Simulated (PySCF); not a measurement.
Homolysis of single bonds, series Ga SiH3-H. Isolated molecules, 0 K electronic values unless said otherwise. Strings in code marks are SMILES.

The dipole moment from two functionals at the same geometries (r2SCAN-D4/def2-TZVP), both in PySCF: PBE-D3(BJ)/def2-TZVP and r2SCAN-D4/def2-TZVP. 

```
species                                PBE-D3(BJ)/def2-TZVP (D)
-------------------------------------  ------------------------
radical fragment (`[SiH3]`)                                0.01
radical fragment (`[SiH3][Ga][SiH3]`)                      0.19
whole molecule (`[SiH3][GaH][SiH3]`)                       0.18
radical fragment (`[GaH][SiH3]`)                           0.24
radical fragment (`[GaH2]`)                                0.20
whole molecule (`[GaH3]`)                                  0.00
```

Question: What does r2SCAN-D4/def2-TZVP give for each?

Answer: 
- radical fragment (`[SiH3]`): 0.05
- radical fragment (`[SiH3][Ga][SiH3]`): 0.17
- whole molecule (`[SiH3][GaH][SiH3]`): 0.17
- radical fragment (`[GaH][SiH3]`): 0.25
- radical fragment (`[GaH2]`): 0.25
- whole molecule (`[GaH3]`): 0.00
Over these rows, drawn at random from the members with no instability flagged (it was tested for open shells, ions and some series alone), PBE minus r2SCAN-D4: mean -0.01 D, from -0.05 D to +0.02 D.
